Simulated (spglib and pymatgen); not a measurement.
**SrSmB₁₂: one structure**

A powder of SrSmB12 is tetragonal.

Simulated powder pattern, Cu Kα, λ = 1.54184 Å (kinematic, ideal powder, no thermal factors, no anomalous dispersion; the 18 strongest lines at most, above 1 %, up to 2θ = 90°):

| 2θ (°) | I/Imax (%) |
|---|---|
| 10.66 | 16 |
| 21.41 | 27 |
| 21.44 | 55 |
| 24.00 | 10 |
| 30.49 | 100 |
| 30.51 | 50 |
| 37.58 | 64 |
| 43.62 | 11 |
| 43.68 | 22 |
| 49.11 | 24 |
| 49.15 | 24 |
| 49.16 | 24 |
| 54.16 | 12 |
| 54.20 | 25 |
| 67.80 | 26 |
| 67.83 | 13 |
| 71.97 | 10 |
| 76.18 | 12 |

### Question
Assign Miller indices and find the cell.

### Answer
Centring P, a = 4.1442 Å, b = 4.1442 Å, c = 8.2991 Å, α = 90.00°, β = 90.00°, γ = 90.00°. Lines: 10.66° (001), 21.41° (002), 21.44° (100), 24.00° (101), 30.49° (102), 30.51° (110), 37.58° (112), 43.62° (004), 43.68° (200), 49.11° (104), 49.15° (202), 49.16° (210), 54.16° (114), 54.20° (212), 67.80° (214), 67.83° (222), 71.97° (106), 76.18° (312). The structure behind the pattern has space group P4/mmm (No. 123); the lines alone need not fix it.

Coordinates from mp-1217758 of the Materials Project (computed, not measured). Analysis: spglib and pymatgen, 0.01 Å.
